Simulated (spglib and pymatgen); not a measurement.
Zn3TeP2Pb3O14: trigonal, a = 8.3876 Å, b = 8.3876 Å, c = 5.1779 Å, α = 90.00°, β = 90.00°, γ = 120.00°.

Q: Compute d for (232) and (3 -1 -1) and their interplanar angle.

A: d(232) = 1.401 Å, d(3 -1 -1) = 2.426 Å, angle between normals 80.5°; both lie in the zone [-1 8 -11].

Q: Give the spacings of the planes (1 -1 1) and (3 -1 -2) and the angle between them.

A: d(1 -1 1) = 4.216 Å, d(3 -1 -2) = 1.884 Å, angle between normals 106.9°; both lie in the zone [352].

Q: Give the spacings of the planes (103) and (323) and the angle between them.

A: d(103) = 1.679 Å, d(323) = 1.199 Å, angle between normals 34.1°; both lie in the zone [-3 3 1].

The structure is the DFT-relaxed one (GGA, GGA+U or r2SCAN) of Materials Project entry mp-1190498. Worked out with spglib and pymatgen to 0.01 Å.
